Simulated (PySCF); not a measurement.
## From computed data to an observable: oscillator strength and radiative lifetime

CH4GeO2, SMILES O=[CH][GeH2][OH].

The structure is a stationary point at B3LYP-D3(BJ)/def2-SVP. This is a generated structure with no PubChem entry under its InChIKey; it may be hypothetical. One conformer was computed; it need not be the lowest.

PySCF with TDDFT-PBE/def2-SVPD puts the first singlet state with f over 0.02 at 5.94 eV (vertical), with the transition dipole (0.581, -0.600, 0.039) in atomic units.

Find the oscillator strength, the wavelength and the radiative lifetime that this transition would have in vacuum if emission retraced absorption.


|μ|² = 0.6991 au, so |μ| = 2.13 D. ΔE = 5.94/27.211 = 0.2183 hartree. f = (2/3) ΔE |μ|² = 0.102 (the program prints 0.102).
λ = 1239.84/5.94 = 209 nm; ν = 47909 cm⁻¹.
Einstein's coefficient A = 0.6670 ν² f s⁻¹ (ν in cm⁻¹) = 1.6e8 s⁻¹, so τ = 1/A = 6.4 ns. This state is S6; the lower singlets have f = 0.001, 0.001, 0.003, 0.003, 0.007. The figure is the radiative limit of this one transition; relaxation, internal conversion, crossing to triplets and a medium change what is measured.
